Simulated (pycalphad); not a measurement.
All values are pycalphad results on the COST 507 light-alloy database (1999) (1 atm), not direct measurements. The database dates from 1999; later assessments differ in places, in temperatures and in the compounds included. Kinetics are ignored, which matters at the lower temperatures.

Molar enthalpy of Y-5.64Cu (at.%) in equilibrium (SER reference):

```json
[
 {"T (°C)": "1677", "H (kJ/mol)": "67.35", "phases": "LIQUID"},
 {"T (°C)": "1602", "H (kJ/mol)": "64.17", "phases": "LIQUID"},
 {"T (°C)": "1527", "H (kJ/mol)": "60.99", "phases": "LIQUID"},
 {"T (°C)": "1452", "H (kJ/mol)": "57.80", "phases": "LIQUID"},
 {"T (°C)": "1377", "H (kJ/mol)": "46.21", "phases": "HCP_A3 + LIQUID"},
 {"T (°C)": "1302", "H (kJ/mol)": "40.84", "phases": "HCP_A3 + LIQUID"},
 {"T (°C)": "1227", "H (kJ/mol)": "37.25", "phases": "HCP_A3 + LIQUID"},
 {"T (°C)": "1152", "H (kJ/mol)": "34.15", "phases": "HCP_A3 + LIQUID"},
 {"T (°C)": "1077", "H (kJ/mol)": "31.28", "phases": "HCP_A3 + LIQUID"},
 {"T (°C)": "1002", "H (kJ/mol)": "28.53", "phases": "HCP_A3 + LIQUID"},
 {"T (°C)": "927", "H (kJ/mol)": "25.89", "phases": "HCP_A3 + LIQUID"},
 {"T (°C)": "852", "H (kJ/mol)": "23.32", "phases": "HCP_A3 + LIQUID"},
 {"T (°C)": "777", "H (kJ/mol)": "19.29", "phases": "HCP_A3 + CUY"},
 {"T (°C)": "702", "H (kJ/mol)": "16.93", "phases": "HCP_A3 + CUY"},
 {"T (°C)": "627", "H (kJ/mol)": "14.61", "phases": "HCP_A3 + CUY"},
 {"T (°C)": "552", "H (kJ/mol)": "12.34", "phases": "HCP_A3 + CUY"},
 {"T (°C)": "477", "H (kJ/mol)": "10.10", "phases": "HCP_A3 + CUY"},
 {"T (°C)": "402", "H (kJ/mol)": "7.91", "phases": "HCP_A3 + CUY"},
 {"T (°C)": "327", "H (kJ/mol)": "5.75", "phases": "HCP_A3 + CUY"},
 {"T (°C)": "252", "H (kJ/mol)": "3.64", "phases": "HCP_A3 + CUY"}
]
```

Cooling from 1452 °C to 777 °C, across the freezing range, releases 38.5 kJ/mol, or 440 J/g. The slope is 42 J/(mol K) in the liquid and 31 J/(mol K) just below the solidus, where it includes any heat of precipitation. Liquidus 1438 °C, solidus 797 °C. Changes were sought between steps of 75 K, so a narrower field can be missed.

Database names, with the compositions (at.%) that they take in these runs: CUY: Y 50 Cu 50. HCP_A3 is hcp.
